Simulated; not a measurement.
A set of related cells and their band gap.

Cell A: BaH2 (P6₃/mmc), 48 atoms in the cell, the relaxed perfect crystal repeated, atoms not moved again; this is a cell whose start was taken from, or built on, an entry of a structure database, and that this text hasn't matched to a measured one, k-point mesh 3×3×2 on the run's own vectors.

Cell B: a supercell of 48 sites of BaH2 (P6₃/mmc) with one empty H site amid 5 Ba; the host is a cell whose start was taken from, or built on, an entry of a structure database, and that this text hasn't matched to a measured one; an odd number of electrons; spin state with PBE: net moment 1.0 μB a cell, k-point mesh 3×3×2.
```xyz
47
Lattice="8.8750 0.0000 0.0000 -4.4375 7.6860 0.0000 0.0000 0.0000 12.0505" Properties=species:S:1:pos:R:3 pbc="T T T"
Ba     2.2027     1.2933     4.5187
Ba    -0.0032     2.5689     1.4412
H      2.2164     1.2871     1.5062
H     -0.0071     0.0580     3.0347
H      0.0090    -0.0068     0.0001
Ba     2.2207     1.2874    10.5406
Ba    -0.0050     2.5666     7.5957
H     -0.0042     2.5697    10.5514
H      2.2188     1.2858     7.5929
H     -0.0108    -0.0151     9.0459
H      0.0001     0.0698     6.0105
Ba    -0.0044     5.1120     4.5179
Ba    -2.2152     6.4159     1.5094
H     -2.2231     6.4109     4.5386
H     -0.0040     5.1308     1.4871
H     -2.1738     3.8171     3.0309
H     -2.2391     3.8657    -0.0079
Ba    -0.0026     5.1367    10.5403
Ba    -2.2153     6.4127     7.5277
H     -2.2209     6.4159    10.5364
H     -0.0014     5.1298     7.5632
H     -2.2420     3.8635     9.0390
H     -2.1664     3.8167     6.0088
Ba     6.6707     1.2947     4.5176
Ba     4.4334     2.5638     1.5122
H      4.4363     2.5649     4.5276
H      6.6499     1.2855     1.4785
H     -0.0036     7.6854     3.0067
H     -0.0150     7.6883    -0.0033
Ba     6.6501     1.2810    10.5454
Ba     4.4340     2.5646     7.5312
H      4.4377     2.5696    10.5403
H      6.6493     1.2860     7.5575
H      0.0147     7.6845     9.0398
H     -0.0122     7.6918     6.0320
Ba     4.4342     5.1291     4.5194
Ba     2.2130     6.4098     1.5035
H      2.2149     6.4092     4.5463
H      4.4385     5.1285     1.5778
H      2.1694     3.8255     3.0259
H      2.2325     3.8497    -0.0011
Ba     4.4383     5.1318    10.5428
Ba     2.2108     6.4115     7.5212
H      2.2182     6.4093    10.5862
H      4.4339     5.1314     7.4617
H      2.2328     3.8700     9.0410
H      2.1705     3.8126     6.0073
```

All numbers come from an electronic-structure code, plane waves with PAW, the program's default PAW set, cutoff 500 eV. The structures are at rest with PBE, within the held lattices; other levels are single points on them. Neutral cells; Fermi-Dirac smearing of at most 0.05 eV in the solids, energies taken to zero width. The lattices are those relaxed with PBE, so at other levels the solids can be strained. Larger cells are relaxed from a start prepared with the learned potential CHGNet, on a coarser mesh till forces fall under 0.03 eV/Å, which some starts already meet. The structures are the rest points that the relaxations reached, not proven lowest. The runs are scalar-relativistic, without spin-orbit coupling. No search over spin orders was made beyond those shown. Values are for these cell sizes. A dispersion term ran beside these levels; it doesn't touch the electrons. Gaps are highest filled to lowest empty Kohn-Sham level on the run's k-point mesh, states of defects and surfaces included; edges off the mesh make the true gap smaller, and under 0.08 eV counts as none; a gap is called direct where the least direct separation is within 0.02 eV of it.

Problem. Give the band gap (eV) at the level r2SCAN, cell by cell.

Solution. 
| cell | r2SCAN |
|---|---|
| A | 2.27 |
| B | 0.42 |

With r2SCAN the value of A exceeds that of B by 1.85 eV.
